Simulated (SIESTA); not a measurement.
# Short convergence ladders for La (P3m1, 4 atoms in the cell)

```
La
1.0
    1.87557    -3.24859     0.00000
    1.87557     3.24859     0.00000
    0.00000     0.00000    12.09920
La
4
Direct
  0.00000   0.00000   0.50413
  0.00000   0.00000   0.00000
  0.33333   0.66667   0.25000
  0.66667   0.33333   0.75000
```

Base method: GGA PBEsol, numerical atomic orbitals DZP, PseudoDojo PBEsol standard norm-conserving potentials (rewritten from UPF to PSML) (SIESTA 5.4.2).

Base settings: XC.functional = GGA; XC.authors = PBEsol; potentials = PseudoDojo PBEsol standard; PAO.BasisSize = DZP; PAO.EnergyShift = 0.005 Ry; MeshCutoff = 350 Ry; kgrid.MonkhorstPack = 8 8 2; OccupationFunction = FD; ElectronicTemperature = 100 meV; MaxSCFIterations = 150.

Core times come from one kind of shared machine, to one figure; runs under 30 s give none.

**Shifted k-point meshes**

```csv
kgrid.MonkhorstPack,free energy less the last step's (meV/atom),pressure (GPa),largest difference of a force vector from the last step's (eV/Å),core time / last (rough)
2 2 1 shifted by 0.5 0.5 0.5,522.63,4.21,0.677,0.5
4 4 1 shifted by 0.5 0.5 0.5,-99.69,-0.31,0.142,0.4
5 5 2 shifted by 0.5 0.5 0.5,-6.18,0.59,0.010,0.5
7 7 2 shifted by 0.5 0.5 0.5,2.65,0.64,0.012,0.6
18 18 5 shifted by 0.5 0.5 0.5,0.00,0.60,0.000,1
```

Coarsest kgrid.MonkhorstPack that holds the pressure within 1 GPa of the last step, with all finer ones: 4 4 1 shifted by 0.5 0.5 0.5, at about 0.4 of the last step's time; the step before is off by 3.6 GPa.

Coarsest kgrid.MonkhorstPack that holds the free energy within 5 meV/atom: not settled: the last two steps still differ by 2.7 meV/atom, over half the tolerance, so the ladder does not show it.

Coarsest kgrid.MonkhorstPack that holds the forces within 0.02 eV/Å: not settled: the last two steps still differ by 0.012 eV/Å, over half the tolerance, so the ladder does not show it.

**The k-point mesh at a smearing width of 0.05 eV**

In this ladder: ElectronicTemperature = 50 meV.

The second cell is the first with its lattice scaled by 0.98.

| kgrid.MonkhorstPack | free energy less the last step's (meV/atom) | energy of the compressed cell less the first (meV/atom) | pressure (GPa) | largest difference of a force vector from the last step's (eV/Å) | core time / last (rough) |
|---|---|---|---|---|---|
| 4 4 1 | 106.82 | 27.93 | 1.02 | 0.032 | 0.7 |
| 5 5 2 | 34.03 | 27.35 | 0.89 | 0.062 | 0.6 |
| 8 8 2 | -1.06 | 20.35 | 0.40 | 0.008 | 0.8 |
| 11 11 3 | 0.00 | 22.56 | 0.55 | 0.000 | 1 |

Coarsest kgrid.MonkhorstPack that holds the free energy within 5 meV/atom of the last step, with all finer ones: 8 8 2; the step before is off by 34 meV/atom.

Coarsest kgrid.MonkhorstPack that holds the energy of the compressed cell less the first within 2 meV/atom: not settled: the last two steps still differ by 2.2 meV/atom, over half the tolerance, so the ladder does not show it.

Coarsest kgrid.MonkhorstPack that holds the forces within 0.02 eV/Å of the last step, with all finer ones: 8 8 2; the step before is off by 0.062 eV/Å.

On the base run: the starting cell has typed, rounded lattice constants, without a prior relaxation at this level. Its lattice was rescaled by up to half a per cent. One atom was moved a little off its site on purpose. Values carry the incompleteness of an atom-centred basis.
